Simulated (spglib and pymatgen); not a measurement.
```cif
data_Li8Nb8O28Sr4
_chemical_formula_sum 'Li8 Sr4 Nb8 O28'
_space_group_name_H-M_alt 'Cmcm'
_space_group_IT_number 63
_space_group_name_Hall '-C 2c 2'
_cell_length_a 18.33533
_cell_length_b 5.67660
_cell_length_c 5.66558
_cell_angle_alpha 90.000
_cell_angle_beta 90.000
_cell_angle_gamma 90.000
loop_
_atom_site_label
_atom_site_type_symbol
_atom_site_symmetry_multiplicity
_atom_site_Wyckoff_symbol
_atom_site_fract_x
_atom_site_fract_y
_atom_site_fract_z
_atom_site_occupancy
Li1 Li 8 e 0.26158 0.00000 0.00000 1
Sr1 Sr 4 c 0.00000 0.74494 0.25000 1
Nb1 Nb 8 g 0.11539 0.24618 0.25000 1
O1 O 8 e 0.38369 0.00000 0.00000 1
O2 O 8 e 0.09480 0.00000 0.00000 1
O3 O 8 g 0.21823 0.21893 0.25000 1
O4 O 4 c 0.00000 0.29698 0.25000 1
```

List the strongest reflections for Fe Kα radiation (λ = 1.93735 Å).

Simulated powder pattern, Fe Kα, λ = 1.93735 Å (kinematic, ideal powder, no thermal factors, no anomalous dispersion; the 30 strongest lines at most, above 1 %, up to 2θ = 90°):

```json
[
 {"2θ (°)": "12.13", "d (Å)": "9.168", "I/Imax (%)": "69", "hkl": "(200)"},
 {"2θ (°)": "24.40", "d (Å)": "4.584", "I/Imax (%)": "16", "hkl": "(400)"},
 {"2θ (°)": "28.63", "d (Å)": "3.917", "I/Imax (%)": "24", "hkl": "(111)"},
 {"2θ (°)": "33.59", "d (Å)": "3.353", "I/Imax (%)": "100", "hkl": "(311)"},
 {"2θ (°)": "39.91", "d (Å)": "2.838", "I/Imax (%)": "24", "hkl": "(020)"},
 {"2θ (°)": "39.99", "d (Å)": "2.833", "I/Imax (%)": "25", "hkl": "(002)"},
 {"2θ (°)": "41.87", "d (Å)": "2.711", "I/Imax (%)": "5.7", "hkl": "(220)"},
 {"2θ (°)": "41.95", "d (Å)": "2.706", "I/Imax (%)": "69", "hkl": "(511)+(202)"},
 {"2θ (°)": "50.00", "d (Å)": "2.292", "I/Imax (%)": "21", "hkl": "(800)"},
 {"2θ (°)": "55.52", "d (Å)": "2.080", "I/Imax (%)": "1.6", "hkl": "(620)"},
 {"2θ (°)": "55.59", "d (Å)": "2.077", "I/Imax (%)": "1.7", "hkl": "(602)"},
 {"2θ (°)": "57.78", "d (Å)": "2.005", "I/Imax (%)": "42", "hkl": "(022)"},
 {"2θ (°)": "59.28", "d (Å)": "1.959", "I/Imax (%)": "5.4", "hkl": "(222)"},
 {"2θ (°)": "63.65", "d (Å)": "1.837", "I/Imax (%)": "4.6", "hkl": "(422)"},
 {"2θ (°)": "63.78", "d (Å)": "1.834", "I/Imax (%)": "6.9", "hkl": "(10 0 0)"},
 {"2θ (°)": "64.46", "d (Å)": "1.816", "I/Imax (%)": "7.6", "hkl": "(911)"},
 {"2θ (°)": "65.68", "d (Å)": "1.786", "I/Imax (%)": "1.7", "hkl": "(131)"},
 {"2θ (°)": "65.80", "d (Å)": "1.783", "I/Imax (%)": "2.0", "hkl": "(113)"},
 {"2θ (°)": "65.81", "d (Å)": "1.783", "I/Imax (%)": "10", "hkl": "(820)"},
 {"2θ (°)": "65.87", "d (Å)": "1.782", "I/Imax (%)": "10", "hkl": "(802)"},
 {"2θ (°)": "68.46", "d (Å)": "1.722", "I/Imax (%)": "14", "hkl": "(331)"},
 {"2θ (°)": "68.57", "d (Å)": "1.720", "I/Imax (%)": "13", "hkl": "(313)"},
 {"2θ (°)": "73.87", "d (Å)": "1.612", "I/Imax (%)": "14", "hkl": "(531)"},
 {"2θ (°)": "73.98", "d (Å)": "1.610", "I/Imax (%)": "13", "hkl": "(513)"},
 {"2θ (°)": "77.95", "d (Å)": "1.540", "I/Imax (%)": "4.1", "hkl": "(10 2 0)"},
 {"2θ (°)": "78.00", "d (Å)": "1.539", "I/Imax (%)": "7.7", "hkl": "(10 0 2)+(11 1 1)"},
 {"2θ (°)": "79.87", "d (Å)": "1.509", "I/Imax (%)": "20", "hkl": "(822)"},
 {"2θ (°)": "86.09", "d (Å)": "1.419", "I/Imax (%)": "6.3", "hkl": "(040)"},
 {"2θ (°)": "86.30", "d (Å)": "1.416", "I/Imax (%)": "6.8", "hkl": "(004)"}
]
```

Coordinates from mp-557857 of the Materials Project (computed, not measured). By spglib and pymatgen, symprec 0.01 Å.
